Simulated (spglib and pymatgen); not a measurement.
Simulated powder pattern, Cu Kα, λ = 1.54184 Å (kinematic, ideal powder, no thermal factors, no anomalous dispersion; the 14 strongest lines at most, above 1 %, up to 2θ = 90°):

| 2θ (°) | I/Imax (%) |
|---|---|
| 21.15 | 73 |
| 29.69 | 100 |
| 30.46 | 91 |
| 43.06 | 50 |
| 47.93 | 17 |
| 48.96 | 15 |
| 52.69 | 19 |
| 53.18 | 36 |
| 54.61 | 15 |
| 61.66 | 16 |
| 63.40 | 13 |
| 70.32 | 15 |
| 71.55 | 13 |
| 85.36 | 9.3 |

Question: To which candidate does the pattern belong?
(A) K2SnCl6, Fm-3m (No. 225), a = b = c = 10.0227 Å, α = β = γ = 90.00°
(B) K2Sn2O3, R-3m, hexagonal axes (No. 166), a = b = 6.0174 Å, c = 14.2025 Å, α = β = 90.00°, γ = 120.00°
(C) ZnSnO3, R3c, hexagonal axes (No. 161), a = b = 5.3509 Å, c = 14.2244 Å, α = β = 90.00°, γ = 120.00°
(D) KSnSb, P6₃mc (No. 186), a = b = 4.4154 Å, c = 13.0773 Å, α = β = 90.00°, γ = 120.00°

Answer: B, K2Sn2O3, R-3m, hexagonal axes (No. 166), a = b = 6.0174 Å, c = 14.2025 Å, α = β = 90.00°, γ = 120.00°

Other candidates: ZnSnO3, DFT-relaxed, Materials Project mp-13334; KSnSb, DFT-relaxed, Materials Project mp-3486; K2SnCl6, DFT-relaxed, Materials Project mp-23499.

Structure: Materials Project mp-7502, relaxed with DFT. By spglib and pymatgen, symprec 0.01 Å.
